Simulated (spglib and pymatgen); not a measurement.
YbGa₇Au₃: a form to analyse

```
YbGa7Au3
1.0
    4.12984     2.38436     7.11898
   -4.12984     2.38436     7.11898
    0.00000    -4.76873     7.11898
Yb Ga Au
2 14 6
Direct
  0.50000   0.50000   0.50000
  0.00000   0.00000   0.00000
  0.14686   0.92706   0.33054
  0.85314   0.07294   0.66946
  0.33054   0.14686   0.92706
  0.66946   0.85314   0.07294
  0.92706   0.33054   0.14686
  0.07294   0.66946   0.85314
  0.16946   0.57294   0.35314
  0.83054   0.42706   0.64686
  0.57294   0.35314   0.16946
  0.42706   0.64686   0.83054
  0.35314   0.16946   0.57294
  0.64686   0.83054   0.42706
  0.75000   0.75000   0.75000
  0.25000   0.25000   0.25000
  0.93179   0.56821   0.25000
  0.06821   0.43179   0.75000
  0.25000   0.93179   0.56821
  0.75000   0.06821   0.43179
  0.56821   0.25000   0.93179
  0.43179   0.75000   0.06821
```

Task: Give the reciprocal lattice vectors (with 2π) and the volume of the Brillouin zone.

Result: rows in 1/Å:
```
 0.7607   0.4392   0.2942
-0.7607   0.4392   0.2942
 0.0000  -0.8784   0.2942
```

Zone volume 0.5897 Å⁻³.

Task: Reduce the Γ-centred 7×7×7 Monkhorst–Pack mesh by symmetry and time reversal: how many points are left?

Result: 44 of 343.

Structure: Materials Project mp-17668, relaxed with DFT. (spglib and pymatgen; tolerance 0.01 Å.)
